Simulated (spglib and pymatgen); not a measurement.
Space group P-6m2 (No. 187); a = 4.4008 Å, b = 4.4008 Å, c = 3.4724 Å, α = 90.00°, β = 90.00°, γ = 120.00°

```
atom  site  symmetry       x       y       z
----  ----  --------  ------  ------  ------
Tm      1e      -6m2  0.6667  0.3333  0.0000
Al      1b      -6m2  0.0000  0.0000  0.5000
Ga      1d      -6m2  0.3333  0.6667  0.5000
```

What layers does a cut along (110) meet, and what is the surface unit cell?

Surface mesh 3.472 Å × 7.622 Å, angle 90.0°, area 26.47 Å². The stacking repeats (up to a lateral shift) every 2.200 Å. Layers (atoms within 0.1 Å grouped), per mesh:

| layer | height (Å) | atoms | gap to next (Å) |
|---|---|---|---|
| 1 | 0.00 | Ga Tm Al | 2.20 |

Structure: Materials Project mp-1216531, relaxed with DFT. (spglib and pymatgen; tolerance 0.01 Å.)
